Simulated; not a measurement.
The Bader charge of Na in a series of structures.

Cell A: Na(TiS2)4 (P-3m1), 13 atoms in the cell; this is a structure built by hand that this text hasn't matched to a measured one; metallic (partly filled levels) with PBE; spin state with PBE: run without spin, k-point mesh 6×6×6 on the run's own vectors.
```xyz
13
Lattice="0.0000 0.0000 7.2200 6.8396 0.0000 0.0000 -3.4198 5.9232 0.0000" Properties=species:S:1:pos:R:3 pbc="T T T"
Ti     0.0000     0.0000     0.0000
S      0.0000     1.9773     1.4376
S      0.0000     3.9488     5.8048
Ti    -1.7099     2.9616     0.0000
S     -1.7074     4.9346     1.4376
S      1.7124     0.9886     5.7824
Ti     1.7099     2.9616     0.0000
S      1.7074     4.9346     1.4376
S      5.1272     0.9886     5.7824
Ti     3.4198     0.0000     0.0000
S      3.4198     1.9744     1.4152
S      3.4198     3.9460     5.7824
Na     0.0000     0.0000     3.6100
```

Cell B: NaTiS2 (P-3m1), 4 atoms in the cell; this is a structure built by hand that this text hasn't matched to a measured one; metallic (partly filled levels) with PBE; spin state with PBE: run without spin, k-point mesh 12×12×6 on the run's own vectors.
```
NaTiS2
1.0
    3.51455     0.00000     0.00000
   -1.75728     3.04369     0.00000
    0.00000     0.00000     6.85694
Ti S Na
1 2 1
Direct
  0.00000   0.00000   0.00000
  0.33333   0.66667   0.21030
  0.66667   0.33333   0.78970
  0.00000   0.00000   0.50000
```

All numbers come from an electronic-structure code, plane waves with PAW, the program's default PAW set, cutoff 420 eV. The structures are at rest with PBE; other levels are single points on them. HSE06 runs on coarser k-point meshes. Some cells are metallic or hold partly filled levels, where a hybrid on a coarse mesh is less sure. Neutral cells; Fermi-Dirac smearing of at most 0.05 eV in the solids, energies taken to zero width. The lattices are those relaxed with PBE, so at other levels the solids can be strained, which adds to the spread. Cells are local rest points, mostly with their start's symmetry. A dispersion term ran beside these levels; it doesn't touch the electrons. Electrons of density maxima off the nuclei are shared among the atoms. Mean over the atoms, with the range where they differ; positive means electrons lost.

Task: Predict the Bader charge of Na (e) of each cell with HSE06.

Result: 
| system | HSE06 |
|---|---|
| A | 0.89 |
| B | 0.85 |

With HSE06 the value of A exceeds that of B by 0.04 e.

Task: Does the picture change with the functional?

Result: 
| cell | PBE |
|---|---|
| A | 0.87 |
| B | 0.83 |

With PBE the value of A exceeds that of B by 0.04 e.
